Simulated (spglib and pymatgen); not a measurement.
# ErTc$_{2}$: a form to analyse

Space group P6₃/mmc (No. 194); a = b = 5.3191 Å, c = 8.8004 Å, α = β = 90.00°, γ = 120.00°

```
atom  site  symmetry       x       y       z
----  ----  --------  ------  ------  ------
Er      4f       3m.  0.3333  0.6667  0.0629
Tc      2a      -3m.  0.0000  0.0000  0.0000
Tc      6h       mm2  0.3434  0.1717  0.2500
```

Question: Which reflections appear in the electron diffraction pattern down [211]?

Answer: one of each Friedel pair, out to 0.97 1/Å (kinematic intensities, thin crystal, no double diffraction; above 0.5 % of the strongest):

| hkl | g (1/Å) | d (Å) | I (%) |
|---|---|---|---|
| 1 0 -2 | 0.314 | 3.182 | 0.6 |
| 1 -2 0 | 0.376 | 2.660 | 51 |
| 2 -2 -2 | 0.490 | 2.041 | 15 |
| 0 2 -2 | 0.490 | 2.041 | 15 |
| 2 0 -4 | 0.629 | 1.591 | 0.8 |
| 3 -2 -4 | 0.732 | 1.365 | 7.2 |
| 1 2 -4 | 0.732 | 1.365 | 7.2 |
| 2 -4 0 | 0.752 | 1.330 | 100 |
| 3 -1 -5 | 0.808 | 1.238 | 3.8 |
| 2 1 -5 | 0.808 | 1.238 | 3.8 |
| 4 -3 -5 | 0.967 | 1.034 | 2.1 |
| 1 3 -5 | 0.967 | 1.034 | 2.1 |

The structure is the DFT-relaxed one (GGA, GGA+U or r2SCAN) of Materials Project entry mp-1095604. Worked out with spglib and pymatgen to 0.01 Å.
